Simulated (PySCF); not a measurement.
Gas-phase reaction: 2 TiCl4 + 2 N2H2 = 2 TiCl3NH2 + 2 Cl + N2

Method: PySCF energies plus ideal-gas RRHO corrections (1 bar). † marks an energy on the PBE0/def2-TZVP geometry and frequencies. CCSD(T) freezes the core. Open shells (unrestricted): Cl (multiplicity 2); the rest are closed-shell singlets. Spin-orbit splitting is ignored; it lowers the true energy and changes the entropy of Cl. B3LYP is the form with VWN-RPA correlation. TiCl3NH2: computed as isolated molecules; such fragments, hydroxides, amides, oligomers or adducts are transient or little studied in the gas. CCSD(T) isn't extrapolated to the basis-set limit. Warning, large T1 diagnostic: TiCl4, TiCl3NH2 (CCSD(T)/def2-SVP†).

PBE0/def2-SVP† gives ΔH°(298 K) = 75 kJ.

What do CCSD(T)/def2-SVP†, B3LYP/def2-TZVP†, PBE/def2-TZVP† give?

CCSD(T)/def2-SVP†: 20 kJ; B3LYP/def2-TZVP†: 55 kJ; PBE/def2-TZVP†: 120 kJ. For scale, ΔH°(298 K) is 75 kJ at this level, 61 kJ at ωB97M-V/def2-TZVP†, and runs from -144 to 191 kJ over the 17 levels computed.
